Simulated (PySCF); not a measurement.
Gas-phase reaction: 2 SnCl4 + H2 ⇌ 2 SnHCl3 + 2 Cl

Energies from PySCF (xtb for GFN2), thermal terms from the rigid-rotor harmonic-oscillator model, ideal gas at 1 bar. † marks an energy on the PBE0/def2-TZVP geometry and frequencies; other levels use their own. MP2 and CCSD(T) freeze the core. Open shells (unrestricted): Cl (multiplicity 2); the rest are closed-shell singlets. GFN2 has no spin-polarisation term. Spin-orbit splitting is ignored; it lowers the true energy and changes the entropy of Cl. B3LYP is the form with VWN-RPA correlation. Sn: scalar-relativistic def2 core potential, no spin-orbit coupling. SnHCl3: computed as isolated molecules; such fragments, hydroxides, amides, oligomers or adducts are transient or little studied in the gas. MP2 isn't extrapolated to the basis-set limit. CCSD(T) isn't extrapolated to the basis-set limit.

```json
[
 {"level": "B3LYP/def2-TZVP†", "ΔH°(298 K), kJ": "(withheld)"},
 {"level": "CCSD(T)/def2-SVP†", "ΔH°(298 K), kJ": "(withheld)"},
 {"level": "GFN2-xTB", "ΔH°(298 K), kJ": "513"},
 {"level": "HF/def2-TZVP†", "ΔH°(298 K), kJ": "380"},
 {"level": "MP2/def2-SVP†", "ΔH°(298 K), kJ": "(withheld)"},
 {"level": "MP2/def2-TZVPP†", "ΔH°(298 K), kJ": "568"},
 {"level": "PBE/def2-TZVP†", "ΔH°(298 K), kJ": "(withheld)"},
 {"level": "PBE0/def2-TZVP", "ΔH°(298 K), kJ": "538"},
 {"level": "r2SCAN/def2-TZVP†", "ΔH°(298 K), kJ": "556"},
 {"level": "ωB97M-V/def2-TZVP†", "ΔH°(298 K), kJ": "552"},
 {"level": "ωB97X-V/def2-TZVP†", "ΔH°(298 K), kJ": "544"}
]
```

Problem. Fill in the missing entries.

Solution. 
- B3LYP/def2-TZVP†, ΔH°(298 K), kJ: 514
- CCSD(T)/def2-SVP†, ΔH°(298 K), kJ: 489
- MP2/def2-SVP†, ΔH°(298 K), kJ: 521
- PBE/def2-TZVP†, ΔH°(298 K), kJ: 555
